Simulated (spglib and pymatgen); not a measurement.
# NaFe3(PO4)3: a form to analyse

The cell below is in an arbitrary setting: basis, origin, orientation and order of atoms are not standard.

```cif
data_Fe6Na2O24P6
_chemical_formula_sum 'Fe6 Na2 O24 P6'
_space_group_name_H-M_alt 'P 1'
_space_group_IT_number 1
_cell_length_a 12.14348
_cell_length_b 10.86971
_cell_length_c 6.55128
_cell_angle_alpha 80.603
_cell_angle_beta 42.594
_cell_angle_gamma 108.387
loop_
_space_group_symop_operation_xyz
  'x, y, z'
loop_
_atom_site_label
_atom_site_type_symbol
_atom_site_fract_x
_atom_site_fract_y
_atom_site_fract_z
_atom_site_occupancy
Fe1 Fe 0.49066 0.18608 0.51430 1
Fe2 Fe 0.84066 0.86108 0.98930 1
Fe3 Fe 0.84066 0.29448 0.29950 1
Fe4 Fe 0.49066 0.61948 0.82450 1
Fe5 Fe 0.60026 0.95758 0.00500 1
Fe6 Fe 0.73106 0.52298 0.80880 1
Na1 Na 0.12686 0.22088 0.71510 1
Na2 Na 0.20446 0.25968 0.09870 1
O1 O 0.16546 0.07408 0.47350 1
O2 O 0.92406 0.72878 0.92240 1
O3 O 0.49946 0.25888 0.17490 1
O4 O 0.63706 0.51448 0.62810 1
O5 O 0.38506 0.71558 0.36520 1
O6 O 0.81106 0.27488 0.02800 1
O7 O 0.52026 0.20568 0.78580 1
O8 O 0.69426 0.96608 0.18570 1
O9 O 0.16586 0.40648 0.34030 1
O10 O 0.40726 0.97038 0.69760 1
O11 O 0.40726 0.75178 0.89140 1
O12 O 0.16546 0.40628 0.84090 1
O13 O 0.69426 0.04308 0.54230 1
O14 O 0.83186 0.22168 0.63890 1
O15 O 0.94626 0.49618 0.52340 1
O16 O 0.16586 0.07428 0.97290 1
O17 O 0.63706 0.43748 0.27150 1
O18 O 0.81106 0.85108 0.34960 1
O19 O 0.38506 0.98438 0.29040 1
O20 O 0.52026 0.62948 0.46420 1
O21 O 0.94626 0.76498 0.44860 1
O22 O 0.49946 0.55548 0.13750 1
O23 O 0.83186 0.92508 0.67630 1
O24 O 0.92406 0.51018 0.11620 1
P1 P 0.94306 0.35618 0.62560 1
P2 P 0.38826 0.57878 0.45780 1
P3 P 0.54466 0.92978 0.58840 1
P4 P 0.38826 0.12438 0.18820 1
P5 P 0.94306 0.90178 0.35600 1
P6 P 0.78666 0.55078 0.22540 1
```

Q: Reduce this cell to its standard setting and name the space group.

A: Monoclinic, point group 2/m, Pearson symbol mS76; the primitive cell holds 38 atoms. Sites, in one of the equivalent choices of origin:

Space group C2/c (No. 15); a = 11.7396 Å, b = 12.4575 Å, c = 6.5513 Å, α = γ = 90.00°, β = 114.01°

| atom | site | symmetry | x | y | z |
|---|---|---|---|---|---|
| Na | 4e | 2 | 0.0000 | 0.0194 | 0.7500 |
| Fe | 8f | 1 | 0.2167 | 0.1625 | 0.1218 |
| Fe | 4e | 2 | 0.0000 | 0.2827 | 0.2500 |
| P | 8f | 1 | 0.2272 | 0.1113 | 0.6120 |
| P | 4e | 2 | 0.0000 | 0.6895 | 0.2500 |
| O | 8f | 1 | 0.3907 | 0.1208 | 0.2376 |
| O | 8f | 1 | 0.1344 | 0.3903 | 0.3470 |
| O | 8f | 1 | 0.1483 | 0.1669 | 0.3796 |
| O | 8f | 1 | 0.1661 | 0.0001 | 0.0998 |
| O | 8f | 1 | 0.4615 | 0.2643 | 0.0332 |
| O | 8f | 1 | 0.2881 | 0.3227 | 0.1989 |

Coordinates from mp-556692 of the Materials Project (computed, not measured). Worked out with spglib and pymatgen to 0.01 Å.
